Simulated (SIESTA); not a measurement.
Band structure of MgSiH2O4 (P1, 8 atoms in the cell).

```
CELL_PARAMETERS angstrom
      4.28268     0.00000     0.00000
      0.00000     2.85633     0.00000
     -0.26366     0.00000     4.77038
ATOMIC_POSITIONS crystal
  Mg 0.49415 0.48569 0.50745
  Si 0.00067 0.01623 0.01534
  H  0.00043 0.99369 0.50070
  H  0.50068 0.50368 0.98754
  O  0.81210 0.01566 0.67461
  O  0.19434 0.99845 0.31749
  O  0.74041 0.48627 0.11640
  O  0.25722 0.50033 0.88048
```

Level of theory: LDA PW92, numerical atomic orbitals DZP, PseudoDojo LDA standard norm-conserving potentials (rewritten from UPF to PSML) run with SIESTA.

Settings: XC.functional = LDA; XC.authors = PW92; potentials = PseudoDojo LDA standard; PAO.BasisSize = DZP; PAO.EnergyShift = 0.01 Ry; MeshCutoff = 300 Ry; kgrid.MonkhorstPack = 5 8 5; OccupationFunction = FD; ElectronicTemperature = 10 K; MaxSCFIterations = 150; SCF.Mixer.Method = Pulay; SCF.Mixer.Weight = 0.25; SCF.Mixer.History = 6; SCF.DM.Tolerance = 1.0E-05.

The starting cell comes from a database of computed structures (which also holds hypothetical and non-ambient phases and stackings), without a prior relaxation at this level. Its atoms were displaced at random from the sites of space group no. 10. Values carry the incompleteness of an atom-centred basis.

Task: Predict the gap along the standard path and the places of the band edges.

Result: The gap along the path is 4.78 eV, from Y to Γ; the smallest direct gap on it is 4.91 eV.

Levels in eV from the top of the valence band on the path, bands 17 to 21:
| point | 17 | 18 | 19 | 20 | 21 |
|---|---|---|---|---|---|
| Γ | -0.79 | -0.63 | -0.41 | -0.13 | 4.78 |
| Y | -1.21 | -1.09 | -0.94 | 0.00 | 6.81 |
| H | -1.87 | -1.13 | -0.20 | -0.10 | 7.26 |
| C | -1.88 | -1.14 | -0.20 | -0.11 | 7.27 |
| E | -1.64 | -1.54 | -1.23 | -1.00 | 7.25 |
| M1 | -1.64 | -1.54 | -1.24 | -0.98 | 7.26 |
| A | -2.01 | -1.88 | -0.95 | -0.58 | 8.84 |
| X | -1.12 | -0.82 | -0.75 | -0.19 | 6.79 |
| H1 | -1.87 | -1.13 | -0.20 | -0.10 | 7.26 |
| M | -1.64 | -1.54 | -1.24 | -0.98 | 7.26 |
| D | -1.98 | -1.65 | -1.24 | -0.17 | 7.56 |
| Z | -3.00 | -1.95 | -1.08 | -0.56 | 8.23 |

Higher empty bands are left out: an atom-centred basis made for the valence describes them poorly.
